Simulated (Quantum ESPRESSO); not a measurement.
```
K2NaI6Sb
1.0
    0.00000     6.14759     6.14759
    6.14759     0.00000     6.14759
    6.14759     6.14759     0.00000
K Na Sb I
2 1 1 6
Direct
  0.75000   0.75000   0.75000
  0.25000   0.25000   0.25000
  0.50000   0.50000   0.50000
  0.00000   0.00000   0.00000
  0.75444   0.24556   0.24556
  0.24556   0.75444   0.75444
  0.24556   0.75444   0.24556
  0.75444   0.24556   0.75444
  0.24556   0.24556   0.75444
  0.75444   0.75444   0.24556
```
Geometry: a computed entry of the Materials Project; it was not checked against measured cells. It is K2NaSbI6 in Fm-3m; whether this form has been observed was not checked. Stability against distortions was not tested.

A lattice sum over point charges, one formal value an element (K +1, Na +1, Sb +3, I -1), with no Sternheimer factor, costs far less than a self-consistent run. Taken along the main axis of each site's self-consistent tensor, it gives:

| site | V along that axis, point charges (a.u.) |
|---|---|
| I (atoms 5, 6, 7, 8, 9, 10) | 0.029 |

Task: How do the values of PBE PAW (JTH datasets; density from pw.x of a modified build of Quantum ESPRESSO, gradients reconstructed from it by a script) compare?

Result: 
```tsv
site	Vzz, PAW (a.u.)	PAW over point charges
I	4.175	150
```
  Cores are frozen. I had no test against all-electron runs. Spin–orbit coupling is left out, a limit on I.
